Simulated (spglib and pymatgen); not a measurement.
Space group C2/c (No. 15); a = 15.6277 Å, b = 6.4853 Å, c = 7.1702 Å, α = 90.00°, β = 96.81°, γ = 90.00°

```
atom  site  symmetry       x       y       z
----  ----  --------  ------  ------  ------
Ho      8f         1  0.0909  0.1212  0.4183
Ho      8f         1  0.2788  0.0672  0.1814
Ho      4e         2  0.0000  0.5727  0.2500
Ir      8f         1  0.1095  0.2823  0.0734
```

Q: Which lines does a powder of this crystal give with neutron radiation (λ = 1.5401 Å)?

A: Simulated powder pattern, neutron, λ = 1.5401 Å (kinematic, ideal powder, no thermal factors, coherent scattering alone; the 30 strongest lines at most, above 1 %, up to 2θ = 90°):

```tsv
2θ (°)	d (Å)	I/Imax (%)	hkl
19.79	4.481	83	(111)
28.55	3.123	36	(-1 1 2)
30.25	2.951	62	(021)
31.88	2.804	100	(-2 2 1)+(-3 1 2)
31.93	2.799	82	(510)
32.01	2.793	52	(-4 0 2)
32.96	2.714	62	(221)
34.65	2.586	37	(600)
35.05	2.557	65	(312)
35.66	2.515	83	(511)
36.06	2.488	91	(420)
36.17	2.480	68	(402)
37.33	2.406	48	(-4 2 1)
37.47	2.397	49	(022)
40.19	2.241	87	(-1 1 3)
40.57	2.221	61	(-6 0 2)
41.53	2.172	48	(113)
46.67	1.944	63	(-3 3 1)
47.87	1.898	45	(331)
52.94	1.728	54	(-1 1 4)
53.14	1.722	46	(513)
58.30	1.581	38	(041)
59.50	1.552	38	(10 0 0)
64.05	1.452	43	(822)
66.63	1.402	42	(-6 2 4)+(-4 4 2)
69.71	1.347	47	(-9 3 1)
76.77	1.240	43	(443)+(804)
80.10	1.197	48	(550)
80.26	1.195	37	(-1 3 5)
89.29	1.096	38	(-14 0 2)
```

Structure: Materials Project mp-1104687, relaxed with DFT. By spglib and pymatgen, symprec 0.01 Å.
